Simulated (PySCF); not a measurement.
C₃H₇BCl₂ (SMILES CC(C)B(Cl)Cl), singlet, at a GFN2-xTB geometry; CASSCF(8,9)/STO-3G (PySCF).

The PySCF input:
```python
from pyscf import gto, scf, mcscf
import numpy

mol = gto.M(
    atom='''
B     0.139374    0.031400    0.354105
Cl   -0.577274   -1.111559    1.413506
Cl    0.743418    1.489924    1.037876
C     0.276145   -0.238579   -1.216528
C    -0.171172    0.972867   -2.053228
C    -0.455140   -1.498295   -1.694827
H     1.345348   -0.382499   -1.427157
H     0.016466    0.788029   -3.108050
H    -1.235470    1.151393   -1.920172
H     0.368183    1.868102   -1.756217
H    -0.106917   -2.375651   -1.156336
H    -0.282301   -1.653250   -2.757171
H    -1.525615   -1.401279   -1.531404
''',
    basis='sto-3g',
    charge=0,
    spin=0,
    verbose=4,
)

mf = scf.RHF(mol)
mf.kernel()
mc = mcscf.CASSCF(mf, 9, 8)
mc.fix_spin_(ss=0.0)
mc.kernel()
occ = numpy.linalg.eigvalsh(mc.fcisolver.make_rdm1(mc.ci, mc.ncas, mc.nelecas))[::-1]
ss = mc.fcisolver.spin_square(mc.ci, mc.ncas, mc.nelecas)[0]
print('natural occupations', occ.round(4), ' <S^2>', round(ss, 4))
```

What the program printed (banner, timings and long lists left out):

```
PySCF version 2.14.0

[INPUT] verbose = 4
[INPUT] num. atoms = 13
[INPUT] num. electrons = 64
[INPUT] charge = 0
[INPUT] spin (= nelec alpha-beta = 2S) = 0
[INPUT] symmetry False subgroup None
[INPUT] Mole.unit = angstrom
[INPUT] Symbol           X                Y                Z      unit          X                Y                Z       unit  Magmom
[...]
nuclear repulsion = 338.619489440569
number of shells = 29
number of NR pGTOs = 135
number of NR cGTOs = 45
basis = sto-3g
ecp = {}

******** <class 'pyscf.scf.hf.RHF'> ********
method = RHF
initial guess = minao
damping factor = 0
level_shift factor = 0
DIIS = <class 'pyscf.scf.diis.CDIIS'>
diis_start_cycle = 1
diis_space = 8
diis_damp = 0
SCF conv_tol = 1e-09
SCF conv_tol_grad = None
SCF max_cycles = 50
direct_scf = True
direct_scf_tol = 1e-13
Set gradient conv threshold to 3.16228e-05
Initial guess from minao.
init E= -1050.30735078188
[...]
cycle= 1 E= -1049.8511987231  delta_E= 0.456  |g|= 0.412  |ddm|=  4.2
[...]
cycle= 2 E= -1049.92515276614  delta_E= -0.074  |g|= 0.122  |ddm|= 0.925
[...]
cycle= 3 E= -1049.93109375343  delta_E= -0.00594  |g|= 0.0286  |ddm|= 0.221
[...]
cycle= 4 E= -1049.93157044579  delta_E= -0.000477  |g|= 0.00282  |ddm|= 0.0797
[...]
cycle= 5 E= -1049.93157696963  delta_E= -6.52e-06  |g|= 0.000856  |ddm|= 0.00822
[...]
cycle= 6 E= -1049.93157757819  delta_E= -6.09e-07  |g|= 0.000217  |ddm|= 0.00269
[...]
cycle= 7 E= -1049.93157761801  delta_E= -3.98e-08  |g|= 3.7e-05  |ddm|= 0.000709
[...]
cycle= 8 E= -1049.93157761928  delta_E= -1.27e-09  |g|= 5.73e-06  |ddm|= 0.000126
[...]
cycle= 9 E= -1049.9315776193  delta_E= -2.11e-11  |g|= 1.15e-06  |ddm|= 1.44e-05
[...]
Extra cycle  E= -1049.9315776193  delta_E= -1.36e-12  |g|= 3.63e-07  |ddm|= 2.08e-06
converged SCF energy = -1049.9315776193

******** <class 'pyscf.mcscf.mc1step.CASSCF'> ********
CAS (4e+4e, 9o), ncore = 28, nvir = 8
max_cycle_macro = 50
max_cycle_micro = 4
conv_tol = 1e-07
conv_tol_grad = None
orbital rotation max_stepsize = 0.02
orbital rotation threshold for CI restart = 0.01
augmented hessian ah_max_cycle = 30
augmented hessian ah_conv_tol = 1e-12
augmented hessian ah_linear dependence = 1e-14
augmented hessian ah_level shift = 1e-08
augmented hessian ah_start_tol = 2.5
augmented hessian ah_start_cycle = 3
augmented hessian ah_grad_trust_region = 3
kf_trust_region = 3
kf_interval = 4
ci_response_space = 4
ci_grad_trust_region = 3
with_dep4 0
natorb = False
canonicalization = True
sorting_mo_energy = False
ao2mo_level = 2
internal_rotation = False
******** <class 'pyscf.fci.addons.SpinPenaltyFCISolver'> ********
max. cycles = 50
conv_tol = 1e-08
davidson only = True
linear dependence = 1e-12
level shift = 0.001
max iter space = 12
nroots = 1
pspace_size = 400
spin = None
CASCI E = -1049.93693250443  S^2 = 0.0000000
Set conv_tol_grad to 0.000316228
macro iter   1 ( 21 JK    4 micro), CASSCF E = -1049.94263517425  dE = -5.70266981e-03  S^2 = 0.0000000
               |grad[o]|=0.00963  |grad[c]|=0.0408  |ddm|=0.0523  |maxRot[o]|=0.287
macro iter   2 ( 21 JK    4 micro), CASSCF E = -1049.95783957042  dE = -1.52043962e-02  S^2 = 0.0000000
               |grad[o]|=0.014  |grad[c]|=0.0811  |ddm|=0.0329  |maxRot[o]|=0.236
macro iter   3 ( 21 JK    4 micro), CASSCF E = -1049.96922182878  dE = -1.13822584e-02  S^2 = 0.0000000
               |grad[o]|=0.0177  |grad[c]|=0.0441  |ddm|=0.0404  |maxRot[o]|= 0.22
macro iter   4 ( 21 JK    4 micro), CASSCF E = -1049.97396826678  dE = -4.74643800e-03  S^2 = 0.0000000
               |grad[o]|=0.017  |grad[c]|=0.0169  |ddm|=0.0148  |maxRot[o]|=0.0931
macro iter   5 ( 21 JK    4 micro), CASSCF E = -1049.97590411678  dE = -1.93585000e-03  S^2 = 0.0000000
               |grad[o]|=0.013  |grad[c]|=0.0209  |ddm|=0.0113  |maxRot[o]|=0.0492
macro iter   6 ( 17 JK    4 micro), CASSCF E = -1049.97912238930  dE = -3.21827252e-03  S^2 = 0.0000000
               |grad[o]|=0.0112  |grad[c]|=0.0225  |ddm|=0.00894  |maxRot[o]|=0.0699
[...]
               |grad[o]|=0.00606  |grad[c]|=0.00963  |ddm|=0.00371  |maxRot[o]|=0.00247
macro iter  33 ( 21 JK    4 micro), CASSCF E = -1049.98157840713  dE = -9.14951443e-06  S^2 = 0.0000000
               |grad[o]|=0.00605  |grad[c]|=0.00962  |ddm|=0.00373  |maxRot[o]|=0.00248
macro iter  34 ( 21 JK    4 micro), CASSCF E = -1049.98158672732  dE = -8.32018759e-06  S^2 = 0.0000000
               |grad[o]|=0.00604  |grad[c]|=0.00962  |ddm|=0.00375  |maxRot[o]|=0.00248
macro iter  35 ( 21 JK    4 micro), CASSCF E = -1049.98159430264  dE = -7.57532189e-06  S^2 = 0.0000000
               |grad[o]|=0.00602  |grad[c]|=0.0096  |ddm|=0.00375  |maxRot[o]|=0.00249
macro iter  36 ( 21 JK    4 micro), CASSCF E = -1049.98160120883  dE = -6.90618663e-06  S^2 = 0.0000000
               |grad[o]|=0.00601  |grad[c]|=0.0096  |ddm|=0.00376  |maxRot[o]|=0.0025
macro iter  37 ( 21 JK    4 micro), CASSCF E = -1049.98160751037  dE = -6.30153590e-06  S^2 = 0.0000000
               |grad[o]|=0.006  |grad[c]|=0.0096  |ddm|=0.00377  |maxRot[o]|=0.0025
macro iter  38 ( 21 JK    4 micro), CASSCF E = -1049.98161326965  dE = -5.75927925e-06  S^2 = 0.0000000
               |grad[o]|=0.00599  |grad[c]|=0.00959  |ddm|=0.00377  |maxRot[o]|=0.00251
macro iter  39 ( 21 JK    4 micro), CASSCF E = -1049.98161854435  dE = -5.27470024e-06  S^2 = 0.0000000
               |grad[o]|=0.00599  |grad[c]|=0.00959  |ddm|=0.00378  |maxRot[o]|=0.00251
macro iter  40 ( 21 JK    4 micro), CASSCF E = -1049.98162337705  dE = -4.83270765e-06  S^2 = 0.0000000
               |grad[o]|=0.00598  |grad[c]|=0.00958  |ddm|=0.00379  |maxRot[o]|=0.00252
macro iter  41 ( 21 JK    4 micro), CASSCF E = -1049.98162780845  dE = -4.43139970e-06  S^2 = 0.0000000
               |grad[o]|=0.00597  |grad[c]|=0.00958  |ddm|=0.00378  |maxRot[o]|=0.00252
macro iter  42 ( 21 JK    4 micro), CASSCF E = -1049.98163187507  dE = -4.06661593e-06  S^2 = 0.0000000
               |grad[o]|=0.00597  |grad[c]|=0.00958  |ddm|=0.00379  |maxRot[o]|=0.00253
macro iter  43 ( 21 JK    4 micro), CASSCF E = -1049.98163561414  dE = -3.73907505e-06  S^2 = 0.0000000
               |grad[o]|=0.00596  |grad[c]|=0.00958  |ddm|=0.0038  |maxRot[o]|=0.00253
macro iter  44 ( 21 JK    4 micro), CASSCF E = -1049.98163905663  dE = -3.44248338e-06  S^2 = 0.0000000
               |grad[o]|=0.00596  |grad[c]|=0.00957  |ddm|=0.00381  |maxRot[o]|=0.00254
macro iter  45 ( 21 JK    4 micro), CASSCF E = -1049.98164222547  dE = -3.16883984e-06  S^2 = 0.0000000
               |grad[o]|=0.00595  |grad[c]|=0.00956  |ddm|=0.00381  |maxRot[o]|=0.00254
macro iter  46 ( 21 JK    4 micro), CASSCF E = -1049.98164513215  dE = -2.90668481e-06  S^2 = 0.0000000
               |grad[o]|=0.00595  |grad[c]|=0.00956  |ddm|=0.0038  |maxRot[o]|=0.00254
macro iter  47 ( 21 JK    4 micro), CASSCF E = -1049.98164780876  dE = -2.67660812e-06  S^2 = 0.0000000
               |grad[o]|=0.00595  |grad[c]|=0.00957  |ddm|=0.0038  |maxRot[o]|=0.00254
macro iter  48 ( 21 JK    4 micro), CASSCF E = -1049.98165027922  dE = -2.47046205e-06  S^2 = 0.0000000
               |grad[o]|=0.00594  |grad[c]|=0.00956  |ddm|=0.00381  |maxRot[o]|=0.00255
macro iter  49 ( 21 JK    4 micro), CASSCF E = -1049.98165256614  dE = -2.28692238e-06  S^2 = 0.0000000
               |grad[o]|=0.00594  |grad[c]|=0.00955  |ddm|=0.00382  |maxRot[o]|=0.00255
macro iter  50 ( 21 JK    4 micro), CASSCF E = -1049.98165466240  dE = -2.09625091e-06  S^2 = 0.0000000
               |grad[o]|=0.00594  |grad[c]|=0.00955  |ddm|=0.0038  |maxRot[o]|=0.00255
1-step CASSCF not converged,  50 macro (1046 JK 200 micro) steps
CASSCF canonicalization
Density matrix diagonal elements [1.98024997 1.99189971 1.98339348 1.97918314 0.0115321  0.01353511
 0.0091374  0.0148149  0.01625419]
CASSCF energy = -1049.98165466240
CASCI E = -1049.98165466240  E(CI) = -13.4234150915986  S^2 = 0.0000000
natural occupations [1.9930e+00 1.9837e+00 1.9815e+00 1.9777e+00 1.9300e-02 1.9000e-02
 1.4900e-02 9.9000e-03 1.1000e-03]  <S^2> 0.0
```

The run did not converge; its last values are not results.
